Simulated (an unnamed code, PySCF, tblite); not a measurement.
Dissociation curve of SMILES P. The P1–H4 bond (P1 also carries H, H; H4 carries nothing else) is stretched with both fragments frozen at the PBE0/def2-TZVP optimised geometry.

Levels: RKS-B3LYP/6-31G* = restricted B3LYP/6-31G*, spherical d (PySCF 2.14.0); UKS-B3LYP/6-311+G** = unrestricted B3LYP/6-311+G**, spherical d (PySCF); GFN2-xTB, 300 K electronic temperature (tblite); MRCISD+Q = unnamed code with FIC MRCISD+Q on CASSCF(8,7)/cc-pVTZ, frozen core.

Energies relative to the lowest point of each curve near equilibrium, in kJ/mol; the last columns give the difference from MRCISD+Q:

```
R / Å  RKS-B3LYP/6-31G*  UKS-B3LYP/6-311+G**  GFN2-xTB  MRCISD+Q  RKS-B3LYP/6-31G* − MRCISD+Q  UKS-B3LYP/6-311+G** − MRCISD+Q  GFN2-xTB − MRCISD+Q
-----  ----------------  -------------------  --------  --------  ---------------------------  ------------------------------  -------------------
1.06              260.3                250.9     244.4     247.0                         13.3                             4.0                 -2.6
1.12              161.5                155.6     136.1     152.0                          9.4                             3.6                -15.9
1.20               75.4                 72.6      53.4      70.0                          5.4                             2.6                -16.6
1.28               27.0                 26.0      14.3      24.4                          2.6                             1.6                -10.1
1.33               10.6                 10.1       3.6       9.2                          1.4                             1.0                 -5.5
1.38                2.1                  2.0       0.0       1.6                          0.5                             0.4                 -1.6
1.42                0.0                  0.0       0.8       0.0                          0.0                             0.0                  0.8
1.47                1.9                  2.0       5.3       2.4                         -0.5                            -0.5                  2.9
1.48                2.8                  2.9       6.6       3.4                         -0.6                            -0.6                  3.1
1.56               14.9                 14.9      19.9      16.1                         -1.2                            -1.2                  3.8
1.64               33.4                 33.3      37.3      34.9                         -1.5                            -1.6                  2.4
1.75               65.0                 65.0      64.9      66.7                         -1.7                            -1.7                 -1.8
1.92              119.9                120.2     110.9     120.7                         -0.8                            -0.5                 -9.8
2.13              188.0                188.6     168.8     184.6                          3.4                             4.0                -15.8
2.37              259.0                258.5     230.2     245.0                         14.0                            13.4                -14.9
2.55              305.7                294.7     270.0     279.5                         26.3                            15.2                 -9.5
2.85              370.7                328.5     322.7     317.6                         53.0                            10.9                  5.1
3.10              413.4                342.3     354.4     335.4                         78.0                             6.9                 18.9
3.50              464.5                352.2     386.1     348.7                        115.8                             3.5                 37.4
3.82              493.5                355.4     398.9     352.8                        140.7                             2.6                 46.2
4.31              523.5                357.3         —     354.9                        168.6                             2.3                    —
4.91              544.4                357.9         —     355.6                        188.8                             2.3                    —
```

RKS-B3LYP/6-31G* is furthest from MRCISD+Q at 4.91 (188.8 kJ/mol, above); its mean absolute difference over the points is 37.6 kJ/mol.

UKS-B3LYP/6-311+G** is furthest from MRCISD+Q at 2.55 (15.2 kJ/mol, above); its mean absolute difference over the points is 3.6 kJ/mol.

GFN2-xTB is furthest from MRCISD+Q at 3.82 (46.2 kJ/mol, above); its mean absolute difference over the points is 11.2 kJ/mol.

A dash means that the run gave no value there, or that the column was ended at a point which the program doubted or which failed a test of continuity chosen for this set; such a test can also cut sound points.

The restricted form behind RKS-B3LYP/6-31G* keeps the bonding electrons paired and can't separate into open-shell fragments. The unrestricted determinant behind UKS-B3LYP/6-311+G** is spin-contaminated at 2.37 to 4.91 Å (<S²> up to 1.0, against 0.00 for a pure singlet).
